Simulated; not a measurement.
PtSe2 (1T monolayer), computed twice by G0W0.

The cell holds 3 atoms: 1 Pt and 2 Se. Its edges and angles: a = 3.709 Å, b = 3.709 Å, c = 28.500 Å, α = 90.0°, β = 90.0°, γ = 120.0°. Vacuum lies along c.

```xyz
3
Lattice="3.7091 0.0000 0.0000 -1.8545 3.2122 0.0000 0.0000 0.0000 28.5000" Properties=species:S:1:pos:R:3
Pt    0.0000    0.0000   14.2500
Se    0.0000    2.1414   15.5724
Se    1.8545    1.0707   12.9276
```

The structure was relaxed with PBE-D3(BJ). The runs that relaxed it are not among those shown. Spin-orbit coupling is left out unless a run names it.

The first (start PBE, 6×6×1 mesh, 500 empty bands, screening to 75 eV, PAW set soft_1 files; 4 threads of AMD EPYC 7R13 (Zen 3), shared host) gave, on its mesh: starting gap 1.64 eV, G0W0 gap 2.48 eV, mean of 1 + 4πα/V (set by the cell height) 3.21, 2 min.

The second changes empty bands from 500 to 202 and screening cutoff (eV) from 75.0 to 41. What does it give?

It gave: starting gap 1.64 eV, G0W0 gap 2.40 eV, mean of 1 + 4πα/V (set by the cell height) 3.29, 29 s. The G0W0 gap moves by −0.08 eV, +0.00 eV from the start and −0.08 eV from the correction. Σc changes by +0.33 eV at the valence top and +0.24 eV at the conduction bottom, and Σx − Vxc between them by +0.0001 eV.

Limits: not at the basis limit; coarse mesh for a sheet; no spin polarisation; d states lean on the start; no spin-orbit coupling.

[Paths, hosts, dates, memory and timing lines, banners, echoed tables and standing remarks are left out of the program output.]

[Logs are printed without paths, hosts, clocks, repeated set-up lines and the standing remarks that a program may print on its own settings, such as how far it seeks lower states.]

[Runs of the session that timed out or met a known fault of the program may be left out.]

[Cells called generated may have been cut or substituted from an entry of the Crystallography Open Database or the Materials Project.]

[Hosts, paths, dates, database ids (printed as entryN), source tags and the programs' standing remarks are cut or masked in the printed files.]
